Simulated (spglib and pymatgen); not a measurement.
Li$_{2}$Mn$_{3}$CoO$_{8}$: monoclinic, a = 10.0440 Å, b = 5.8240 Å, c = 5.7965 Å, α = 90.00°, β = 122.44°, γ = 90.00°.

Question: Give the spacings of the planes (322) and (132) and the angle between them.

Answer: d(322) = 1.330 Å, d(132) = 1.417 Å, angle between normals 22.8°; both lie in the zone [-2 -4 7].

Question: Give the spacings of the planes (1 -1 1) and (-2 3 2) and the angle between them.

Answer: d(1 -1 1) = 3.001 Å, d(-2 3 2) = 1.612 Å, angle between normals 99.1°; both lie in the zone [-5 -4 1].

Question: Give the spacings of the planes (3 1 -2) and (3 -2 0) and the angle between them.

Answer: d(3 1 -2) = 2.450 Å, d(3 -2 0) = 2.028 Å, angle between normals 93.2°; both lie in the zone [-4 -6 -9].

Coordinates from mp-1287701 of the Materials Project (computed, not measured). Analysis: spglib and pymatgen, 0.01 Å.
